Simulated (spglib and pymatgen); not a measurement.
# YbMgPd in Pnma

Space group Pnma (No. 62); a = 7.3899 Å, b = 4.1877 Å, c = 8.5690 Å, α = β = γ = 90.00°

```
atom  site  symmetry       x       y       z
----  ----  --------  ------  ------  ------
Yb      4c       .m.  0.0330  0.2500  0.6748
Mg      4c       .m.  0.1372  0.2500  0.0610
Pd      4c       .m.  0.2652  0.2500  0.3708
```

Q: Expand the sites to the full conventional cell.

A: 12 atoms, in fractional coordinates:

```json
[
 {"atom": "Yb", "x": "0.0330", "y": "0.2500", "z": "0.6748"},
 {"atom": "Yb", "x": "0.4670", "y": "0.7500", "z": "0.1748"},
 {"atom": "Yb", "x": "0.5330", "y": "0.2500", "z": "0.8252"},
 {"atom": "Yb", "x": "0.9670", "y": "0.7500", "z": "0.3252"},
 {"atom": "Mg", "x": "0.1372", "y": "0.2500", "z": "0.0610"},
 {"atom": "Mg", "x": "0.3628", "y": "0.7500", "z": "0.5610"},
 {"atom": "Mg", "x": "0.6372", "y": "0.2500", "z": "0.4390"},
 {"atom": "Mg", "x": "0.8628", "y": "0.7500", "z": "0.9390"},
 {"atom": "Pd", "x": "0.2348", "y": "0.7500", "z": "0.8708"},
 {"atom": "Pd", "x": "0.2652", "y": "0.2500", "z": "0.3708"},
 {"atom": "Pd", "x": "0.7348", "y": "0.7500", "z": "0.6292"},
 {"atom": "Pd", "x": "0.7652", "y": "0.2500", "z": "0.1292"}
]
```

The structure is the DFT-relaxed one (GGA, GGA+U or r2SCAN) of Materials Project entry mp-11098. By spglib and pymatgen, symprec 0.01 Å.
